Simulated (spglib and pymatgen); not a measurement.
```cif
data_Ca9Ni27
_chemical_formula_sum 'Ca9 Ni27'
_space_group_name_H-M_alt 'R-3m :H'
_space_group_IT_number 166
_space_group_name_Hall '-R 3 2"'
_cell_length_a 4.97714
_cell_length_b 4.97714
_cell_length_c 23.99118
_cell_angle_alpha 90.000
_cell_angle_beta 90.000
_cell_angle_gamma 120.000
loop_
_atom_site_label
_atom_site_type_symbol
_atom_site_symmetry_multiplicity
_atom_site_Wyckoff_symbol
_atom_site_fract_x
_atom_site_fract_y
_atom_site_fract_z
_atom_site_occupancy
Ca1 Ca 6 c 0.00000 0.00000 0.14030 1
Ca2 Ca 3 a 0.00000 0.00000 0.00000 1
Ni1 Ni 18 h 0.00164 0.50082 0.08101 1
Ni2 Ni 6 c 0.00000 0.00000 0.33253 1
Ni3 Ni 3 b 0.00000 0.00000 0.50000 1
```

Question: Describe the stacking of atomic layers parallel to (001) and the surface mesh of an ideal cut.

Answer: Surface mesh 4.977 Å × 4.977 Å, angle 120.0°, area 21.45 Å². The stacking repeats (up to a lateral shift) every 7.997 Å. Layers (atoms within 0.1 Å grouped), per mesh:

```
layer  height (Å)   atoms  gap to next (Å)
-----  ----------  ------  ---------------
1            0.00     Ni3             1.42
2            1.42      Ca             0.63
3            2.05      Ni             0.63
4            2.69      Ca             1.42
5            4.11     Ni3             1.94
6            6.05  Ni2 Ca             1.94
```

Structure: Materials Project mp-1102167, relaxed with DFT. By spglib and pymatgen, symprec 0.01 Å.
